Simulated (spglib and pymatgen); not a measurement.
Space group I4/mmm (No. 139); a = 5.274 Å, b = 5.274 Å, c = 6.486 Å, α = 90.00°, β = 90.00°, γ = 90.00°

| atom | site | symmetry | x | y | z |
|---|---|---|---|---|---|
| Na | 4d | -4m2 | 0.0000 | 0.5000 | 0.2500 |
| H | 8h | m.2m | 0.2202 | 0.2202 | 0.0000 |
| Pd | 2a | 4/mmm | 0.0000 | 0.0000 | 0.0000 |

**Question.** List all atoms of the conventional cell.

**Answer.** 14 atoms, in fractional coordinates:

```json
[
 {"atom": "Na", "x": "0.0000", "y": "0.5000", "z": "0.2500"},
 {"atom": "Na", "x": "0.0000", "y": "0.5000", "z": "0.7500"},
 {"atom": "Na", "x": "0.5000", "y": "0.0000", "z": "0.2500"},
 {"atom": "Na", "x": "0.5000", "y": "0.0000", "z": "0.7500"},
 {"atom": "H", "x": "0.2202", "y": "0.2202", "z": "0.0000"},
 {"atom": "H", "x": "0.2202", "y": "0.7798", "z": "0.0000"},
 {"atom": "H", "x": "0.2798", "y": "0.2798", "z": "0.5000"},
 {"atom": "H", "x": "0.2798", "y": "0.7202", "z": "0.5000"},
 {"atom": "H", "x": "0.7202", "y": "0.2798", "z": "0.5000"},
 {"atom": "H", "x": "0.7202", "y": "0.7202", "z": "0.5000"},
 {"atom": "H", "x": "0.7798", "y": "0.2202", "z": "0.0000"},
 {"atom": "H", "x": "0.7798", "y": "0.7798", "z": "0.0000"},
 {"atom": "Pd", "x": "0.0000", "y": "0.0000", "z": "0.0000"},
 {"atom": "Pd", "x": "0.5000", "y": "0.5000", "z": "0.5000"}
]
```

The structure is the DFT-relaxed one (GGA, GGA+U or r2SCAN) of Materials Project entry mp-643260. Analysis: spglib and pymatgen, 0.01 Å.
